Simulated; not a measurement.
# Does disorder add resistance in series? Au(111) layers with 75 % W

Two lengths of the disordered region are known. What area resistance does the third give?

Set-up. Plane waves with PAW datasets at their recommended cutoffs (420 eV for most), Fermi-Dirac smearing; ballistic transmission by layer matching. The area resistance is RA = A (h/2e²)(1/T − 1/N), with T the zone-mean transmission per spin and N the lead's channels, both averaged over a few energies near the Fermi level; for magnets each spin is taken apart, with h/e², and the two conduct in parallel. Lateral cell 2x2, PBE, a fresh random draw for each length.

Results; the value marked ? is to be predicted:

```tsv
length (Å)	channels N	RA (fΩ m²)
9.42	3.210	2.67
18.8	3.210	3.40
28.3	3.210	?
```

**Estimate by hand.**

Ohm's law makes RA linear in the length: the slope is (3.40 − 2.67)/(18.8 − 9.42) = 0.0771 fΩ m² per Å, or 77 µΩ cm. Then 3.40 + 0.0771 × 9.42. Predicted: 4.12 fΩ m².

**The withheld run.**

4.89 fΩ m², so the prediction is 16 % too low. The three lengths together give 118 µΩ cm. Single draws scatter; these runs don't part the causes of the miss, and leave the question open.

**Limits.** The scatterers repeat sideways with the small cell. The slope is a raw one; a model of isotropic scattering puts it 1.00 times the bulk value over these lengths. Atoms sit unrelaxed on the host's lattice, and the pair may not mix at random in practice. Spin-orbit coupling is left out, which matters for Au and W.

Wall times in the study that this comes from, which may hold more runs than are used here (SCF and transmission, PBE, k-mesh 5×5×1, cutoff 420 eV), all on 4 threads of Arm Neoverse V1, shared host:

| formula | atoms | wall time |
| --- | --- | --- |
| W3Au7 | 40 | 11 min |
| W3Au4 | 56 | 20 min |
| WAu | 72 | 32 min |

[Logs are printed without paths, hosts, clocks, repeated set-up lines and the standing remarks that a program may print on its own settings, such as how far it seeks lower states.]
